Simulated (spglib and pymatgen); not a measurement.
**ErInNi: one structure**

```
CELL_PARAMETERS angstrom
      7.37663     0.00000     0.00000
     -3.68832     6.38835     0.00000
      0.00000     0.00000     3.71372
ATOMIC_POSITIONS crystal
  Er 0.00000 0.58903 0.50000
  Er 0.58903 0.00000 0.50000
  Er 0.41097 0.41097 0.50000
  In 0.25533 0.00000 0.00000
  In 0.74467 0.74467 0.00000
  In 0.00000 0.25533 0.00000
  Ni 0.33333 0.66667 0.00000
  Ni 0.66667 0.33333 0.00000
  Ni 0.00000 0.00000 0.50000
```

### Question
Compute the reciprocal basis b1, b2, b3 (a_i·b_j = 2π δ_ij).

### Answer
rows in 1/Å:
```
0.8518  0.4918  0.0000
0.0000  0.9835  0.0000
0.0000  0.0000  1.6919
```

Zone volume 1.417 Å⁻³.

### Question
Reduce the Γ-centred 4×4×6 Monkhorst–Pack mesh by symmetry and time reversal: how many points are left?

### Answer
16 of 96.

### Question
Give a standard band path and its points in this reciprocal basis.

### Answer
This is not unique; one that fits is the path of Hinuma et al. (seekpath, lattice type hP2): Γ–M, M–K, K–Γ, Γ–A, A–L, L–H, H–A, L–M, H–K.

```tsv
point	k1	k2	k3
Γ	0.0000	0.0000	0.0000
M	0.5000	0.0000	0.0000
K	0.3333	0.3333	0.0000
A	0.0000	0.0000	0.5000
L	0.5000	0.0000	0.5000
H	0.3333	0.3333	0.5000
```

Structure: Materials Project mp-31427, relaxed with DFT. By spglib and pymatgen, symprec 0.01 Å.
